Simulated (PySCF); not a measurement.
Gas-phase reaction: P2 + 2 O2 → 2 PO2

Energies from PySCF (xtb for GFN2), thermal terms from the rigid-rotor harmonic-oscillator model, ideal gas at 1 bar. The comparison is the NASA 1993 polynomial table, which mixes measured and estimated data. After a fit of one offset per element over all species, the range-separated, M06-2X, PBE0/def2-QZVP and CCSD(T)/def2-TZVPP enthalpies, where run, lie to one side of the table for PO2 (+39 kJ/mol): a fault of the table's entry, another state or a shared error of the levels is possible; this was not checked at source. † marks an energy on the PBE0/def2-TZVP geometry and frequencies; other levels use their own. CCSD(T) freezes the core. Open shells (unrestricted): O2 (multiplicity 3), PO2 (multiplicity 2); the rest are closed-shell singlets. GFN2 has no spin-polarisation term. For this reaction the table lies outside the span of B3LYP, CCSD(T), M06-2X, MP2, PBE0, r2SCAN, ωB97M-V, ωB97X-V in their largest bases here; which side is off was not settled. CCSD(T) isn't extrapolated to the basis-set limit; its ΔH°(298 K) is -489.0 kJ in def2-SVP and -687.0 kJ in def2-TZVPP. The harmonic model lacks anharmonicity and excited electronic states, which grow with temperature; levels with a mode under 35 cm⁻¹ are left out. The table's entry may be an old estimate for P2, PO2 (not checked at source).

ΔH° and ΔS° at 298 K: table -773 kJ, -121 J/K; CCSD(T)/def2-SVP† -489 kJ, -119 J/K; CCSD(T)/def2-TZVPP† -687 kJ, -119 J/K; GFN2-xTB -1199 kJ, -118 J/K.

Q: With the heat capacities included, give log10 K at 800, 1200, 1400, 1600, 1800 K for each.

A: 
| T (K) | table | CCSD(T)/def2-SVP† | CCSD(T)/def2-TZVPP† | GFN2-xTB |
|---|---|---|---|---|
| 800 | 44.1 | 25.7 | 38.6 | 72.0 |
| 1200 | 27.3 | 15.0 | 23.6 | 45.9 |
| 1400 | 22.5 | 12.0 | 19.4 | 38.5 |
| 1600 | 18.9 | 9.7 | 16.2 | 32.9 |
| 1800 | 16.1 | 7.9 | 13.7 | 28.6 |
Ten kJ in ΔG° is worth 0.65 decades in K at 800 K and 0.29 at 1800 K. Holding ΔH° and ΔS° at their 298 K values would give 16.1 (table), 8.0 (CCSD(T)/def2-SVP†), 13.7 (CCSD(T)/def2-TZVPP†) at 1800 K.
